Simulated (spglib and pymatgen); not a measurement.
## Sm$_{6}$GaCo$_{2}$: one structure

```yaml
crystal:
  lattice:
    - [-4.71312, 4.89394, 5.01375]
    - [4.71312, -4.89394, 5.01375]
    - [4.71312, 4.89394, -5.01375]
  atoms:
    - { symbol: Sm, position: [0.56647, 0.26250, 0.30397] }
    - { symbol: Sm, position: [0.43353, 0.73750, 0.69603] }
    - { symbol: Sm, position: [0.95853, 0.26250, 0.69603] }
    - { symbol: Sm, position: [0.04147, 0.73750, 0.30397] }
    - { symbol: Sm, position: [0.18013, 0.21881, 0.39894] }
    - { symbol: Sm, position: [0.81987, 0.78119, 0.60106] }
    - { symbol: Sm, position: [0.81987, 0.21881, 0.03868] }
    - { symbol: Sm, position: [0.18013, 0.78119, 0.96132] }
    - { symbol: Sm, position: [0.67452, 0.48763, 0.81311] }
    - { symbol: Sm, position: [0.32548, 0.51237, 0.18689] }
    - { symbol: Sm, position: [0.67452, 0.86141, 0.18689] }
    - { symbol: Sm, position: [0.32548, 0.13859, 0.81311] }
    - { symbol: Ga, position: [0.00000, 0.50000, 0.50000] }
    - { symbol: Ga, position: [0.50000, 0.00000, 0.50000] }
    - { symbol: Co, position: [0.88683, 0.88683, 0.00000] }
    - { symbol: Co, position: [0.11317, 0.11317, 0.00000] }
    - { symbol: Co, position: [0.33464, 0.50000, 0.83464] }
    - { symbol: Co, position: [0.66536, 0.50000, 0.16536] }
```

Question: Compute the reciprocal basis b1, b2, b3 (a_i·b_j = 2π δ_ij).

Answer: rows in 1/Å:
```
0.0000  0.6419  0.6266
0.6666  0.0000  0.6266
0.6666  0.6419  0.0000
```

Zone volume 0.5362 Å⁻³.

Question: How many irreducible k-points remain of a Γ-centred 6×6×6 mesh, with time reversal?

Answer: 46 of 216.

Coordinates from mp-1005689 of the Materials Project (computed, not measured). (spglib and pymatgen; tolerance 0.01 Å.)
